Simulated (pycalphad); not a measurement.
Source of the numbers: pycalphad with the COST 507 light-alloy database (1999); pressure 1 atm. These are 1990s assessments: newer ones move some temperatures and phases. Phase fractions are per mole of atoms.

**Question.** Compare equilibrium and Scheil-Gulliver solidification of Al-60.2Zn (at.%).

**Answer.** Both start at the liquidus, 489 °C. In full equilibrium the last liquid goes at 403 °C (range 86 K), and at 397 °C the alloy holds fcc. With no diffusion in the solid (Scheil-Gulliver, steps of 2 K) the liquid lasts to an invariant point at 381 °C (range 108 K), where the last 0.39 of it freezes; the solid then holds fcc 0.72, hcp (Zn) 0.28.

| last step ahead of the change, T (°C) | liquid left there | liquid composition there (at.%) | solids forming below it |
|---|---|---|---|
| 489 | 1.00 | 60.2 Zn | fcc |
| 381 | 0.39 | 88.3 Zn | fcc + hcp (Zn) |
Solids once formed stay as they are in this model, so peritectic reactions do not proceed; the changes are located to one step.
